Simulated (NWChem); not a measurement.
System meant: CH8OSi2; SMILES [SiH3]CO[SiH3]

NWChem input:

```
start job
memory heap 200 mb stack 900 mb global 1100 mb
geometry units angstroms noautoz
  Si     0.159502    -2.217497    -0.287812
  C     -0.266863    -0.537751     0.506468
  O      0.258351     0.504872    -0.325708
  Si     0.081389     2.108450     0.087612
  H     -0.393238    -3.309245     0.563985
  H     -0.439330    -2.307732    -1.644593
  H      1.633573    -2.376337    -0.386403
  H     -1.358336    -0.437098     0.615724
  H      0.160008    -0.480633     1.520362
  H      0.719080     2.400549     1.404556
  H      0.742394     2.894552    -0.980555
  H     -1.358408     2.488304     0.182534
end
basis spherical
  * library def2-svp
end
dft
  xc pbe0
  iterations 4
  mulliken
end
task dft energy
```

End of the output:

```
    Atom       Charge   Shell Charges
 -----------   ------   -------------------------------------------------------
    1 Si  14    13.57   2.00  1.93  0.67  0.34  5.82  1.34  1.21  0.26
    2 C    6     6.10   1.96  0.60  0.33  1.84  1.24  0.11
    3 O    8     8.29   1.97  0.91  0.60  2.74  2.05  0.02
    4 Si  14    13.52   2.00  1.93  0.65  0.34  5.82  1.27  1.08  0.43
    5 H    1     1.09   0.64  0.43  0.02
    6 H    1     1.08   0.64  0.42  0.02
    7 H    1     1.08   0.64  0.42  0.02
    8 H    1     0.98   0.64  0.26  0.07
    9 H    1     0.98   0.64  0.26  0.07
   10 H    1     1.11   0.65  0.44  0.02
   11 H    1     1.09   0.65  0.42  0.02
   12 H    1     1.11   0.65  0.44  0.02

 center of mass
 --------------
 x =   0.03521478 y =   0.01481788 z =  -0.00058243

 moments of inertia (a.u.)
 ------------------
        1147.193432165167          -0.000000000000           0.000000000000
          -0.000000000000          88.657121326754           0.000000000000
           0.000000000000           0.000000000000        1182.469323216655

     Multipole analysis of the density
     ---------------------------------

     L   x y z        total         alpha         beta         nuclear
     -   - - -        -----         -----         ----         -------
     0   0 0 0     -0.000000    -25.000000    -25.000000     50.000000

     1   1 0 0     -0.467253     -0.233626     -0.233626     -0.000000
     1   0 1 0      0.058975      0.029487      0.029487      0.000000
     1   0 0 1      0.003396      0.001698      0.001698      0.000000

     2   2 0 0    -31.739847    -39.470993    -39.470993     47.202138
     2   1 1 0      0.216948      0.707232      0.707232     -1.197516
     2   1 0 1      0.010720     -0.007021     -0.007021      0.024763
     2   0 2 0    -31.151387   -333.851475   -333.851475    636.551562
     2   0 1 1      0.012065     -0.009917     -0.009917      0.031899
     2   0 0 2    -31.698796    -29.088909    -29.088909     26.479023

 ------------------------------------------------------------------------
 dft energy failed                                                                                  0
 ------------------------------------------------------------------------
 ------------------------------------------------------------------------
  current input line :
    25: task dft energy
 ------------------------------------------------------------------------
 ------------------------------------------------------------------------
 This type of error is most commonly associated with calculations not reaching convergence criteria
 ------------------------------------------------------------------------
 For more information see the NWChem manual at https://nwchemgit.github.io

0:dft energy failed:Received an Error in Communication
```

Question: What is wrong, and how is it mended?

Answer: The run did not converge; its last values are not results. Cause: the SCF was allowed too few iterations. This input runs:
```
start job
memory heap 200 mb stack 900 mb global 1100 mb
geometry units angstroms noautoz
  Si     0.159502    -2.217497    -0.287812
  C     -0.266863    -0.537751     0.506468
  O      0.258351     0.504872    -0.325708
  Si     0.081389     2.108450     0.087612
  H     -0.393238    -3.309245     0.563985
  H     -0.439330    -2.307732    -1.644593
  H      1.633573    -2.376337    -0.386403
  H     -1.358336    -0.437098     0.615724
  H      0.160008    -0.480633     1.520362
  H      0.719080     2.400549     1.404556
  H      0.742394     2.894552    -0.980555
  H     -1.358408     2.488304     0.182534
end
basis spherical
  * library def2-svp
end
dft
  xc pbe0
  iterations 150
  mulliken
end
task dft energy
```
It converges to -696.47478 Ha (PBE0/def2-SVP).
